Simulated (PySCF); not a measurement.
Gas-phase reaction: Mo2O6 + 4 HO2 = 2 MoO2(OH)2 + 2 O3

Energies from PySCF (xtb for GFN2), thermal terms from the rigid-rotor harmonic-oscillator model, ideal gas at 1 bar. † marks an energy on the PBE0/def2-TZVP geometry and frequencies; other levels use their own. MP2 freezes the core. Open shells (unrestricted): HO2 (multiplicity 2); the rest are closed-shell singlets. GFN2 has no spin-polarisation term. B3LYP is the form with VWN-RPA correlation. Mo: scalar-relativistic def2 core potential, no spin-orbit coupling. No R ln 2 is added for the mirror-image form of MoO2(OH)2. MP2 isn't extrapolated to the basis-set limit; its ΔH°(298 K) is -419.4 kJ in def2-SVP and -464.2 kJ in def2-TZVPP. The harmonic model lacks anharmonicity and excited electronic states, which grow with temperature; levels with a mode under 35 cm⁻¹ are left out. Strong static correlation: O3. Soft modes under 120 cm⁻¹ make the harmonic entropy rough for Mo2O6. Warning, point group unlike the PBE0 one: MoO2(OH)2 (GFN2-xTB).

ΔH° and ΔS° at 298 K: B3LYP/def2-TZVP† -258 kJ, -161 J/K; GFN2-xTB -658 kJ, -174 J/K; MP2/def2-SVP† -419 kJ, -161 J/K.

Problem. With the heat capacities included, give log10 K (1 bar) at 800, 1400, 1600, 1800, 2500 K from B3LYP/def2-TZVP†, GFN2-xTB, MP2/def2-SVP†.

Solution. 
| T (K) | B3LYP/def2-TZVP† | GFN2-xTB | MP2/def2-SVP† |
|---|---|---|---|
| 800 | 8.8 | 34.3 | 19.3 |
| 1400 | 2.0 | 16.3 | 8.0 |
| 1600 | 0.9 | 13.3 | 6.1 |
| 1800 | 0.0 | 11.0 | 4.7 |
| 2500 | -1.8 | 6.0 | 1.6 |
